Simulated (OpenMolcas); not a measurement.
System: Fe(SH)(fmdH), isolated, at a loosely converged GFN2-xTB geometry, the same for all spins.

```xyz
9

Fe     0.0000     0.0000     0.0000
S     -0.9740     1.0615    -1.6990
H     -1.9000     1.7573    -1.0389
C     -1.4188    -1.6047     1.3370
N     -0.7034    -2.0093     0.3118
N     -1.4199    -0.3156     1.5936
H     -1.9858    -2.3182     1.9580
H     -0.7379    -3.0051     0.1434
H     -1.9816    -0.0450     2.3908
```

Parameters from SA-CASSCF(6,5) on the 3d orbitals, ANO-RCC-VDZP on Fe, S, N and ANO-RCC-VDZ on H, C, scalar-relativistic DKH2, RICD integrals (OpenMolcas):

```json
{
  "B (Racah)": "1121 cm⁻¹",
  "C (Racah)": "4166 cm⁻¹",
  "one_electron_ligand_field_levels": "0, 669, 1910, 4190, 5180 cm⁻¹"
}
```

The parameters are least-squares fits to the active-space integrals of the highest spin's orbitals (rms remainder 409 cm⁻¹), not to the state energies.

Q: List the lowest spin-free CASSCF states.

A: 
| state | orbital degeneracy | energy (cm⁻¹) |
|---|---|---|
| quintet (non-degenerate) | 1 | 0.0 |
| quintet (non-degenerate) | 1 | 679 |
| quintet (non-degenerate) | 1 | 1820 |
| quintet (non-degenerate) | 1 | 3710 |
| quintet (non-degenerate) | 1 | 5100 |
| triplet (non-degenerate) | 1 | 19830 |
| triplet (non-degenerate) | 1 | 20190 |
| triplet (non-degenerate) | 1 | 20590 |
| triplet (non-degenerate) | 1 | 20890 |

No ligand orbital and no second metal shell is active in the minimal space. All energies are vertical, at one fixed geometry that need not be a minimum. CASSCF on this space leaves out dynamic correlation. The species was generated by rule and need not be a known compound.
